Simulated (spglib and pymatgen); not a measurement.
```
CELL_PARAMETERS angstrom
      8.46024     0.00000     0.00000
     -4.23012     7.32678     0.00000
      0.00000     0.00000     6.47392
ATOMIC_POSITIONS crystal
  Dy 0.66667 0.33333 0.00000
  Dy 0.33333 0.66667 0.00000
  Dy 0.33333 0.66667 0.50000
  Dy 0.66667 0.33333 0.50000
  Dy 0.77970 0.77970 0.75000
  Dy 0.22030 0.22030 0.25000
  Dy 0.00000 0.77970 0.25000
  Dy 0.00000 0.22030 0.75000
  Dy 0.22030 0.00000 0.75000
  Dy 0.77970 0.00000 0.25000
  Ge 0.40949 0.40949 0.75000
  Ge 0.59051 0.59051 0.25000
  Ge 0.00000 0.40949 0.25000
  Ge 0.00000 0.59051 0.75000
  Ge 0.59051 0.00000 0.75000
  Ge 0.40949 0.00000 0.25000
  C  0.00000 0.00000 0.00000
  C  0.00000 0.00000 0.50000
```

Problem. Compute the reciprocal basis b1, b2, b3 (a_i·b_j = 2π δ_ij).

Solution. rows in 1/Å:
```
0.7427  0.4288  0.0000
0.0000  0.8576  0.0000
0.0000  0.0000  0.9705
```

Zone volume 0.6181 Å⁻³.

Problem. How many irreducible k-points remain of a Γ-centred 4×4×4 mesh, with time reversal?

Solution. 12 of 64.

Coordinates from mp-1106133 of the Materials Project (computed, not measured). Analysis: spglib and pymatgen, 0.01 Å.
